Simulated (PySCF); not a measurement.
This triplet is an excited state, 1.49 eV above the relaxed singlet at the level B3LYP-D3(BJ)/def2-TZVP (PySCF).

B3LYP has the VWN-RPA correlation part, as in Gaussian. 

```xyz
7

C     -1.2113     0.0059    -0.0047
Ge     0.4891    -0.4189    -0.9712
C      2.0925     0.0129    -0.0351
N      3.0972     0.2562     0.4915
H     -1.2354     1.0818     0.1560
H     -2.0505    -0.3122    -0.6161
H     -1.1901    -0.5389     0.9370
```

Charge 0, multiplicity 3.

Q: Give the Mulliken and meta-Löwdin atomic charges from B3LYP-D3(BJ)/def2-TZVP run with PySCF.

A: 
```csv
atom,Mulliken (e),meta-Löwdin (e)
C1,-0.41,-0.46
Ge2,0.15,0.32
C3,-0.17,-0.11
N4,-0.03,-0.19
H5,0.16,0.15
H6,0.15,0.14
H7,0.16,0.15
```
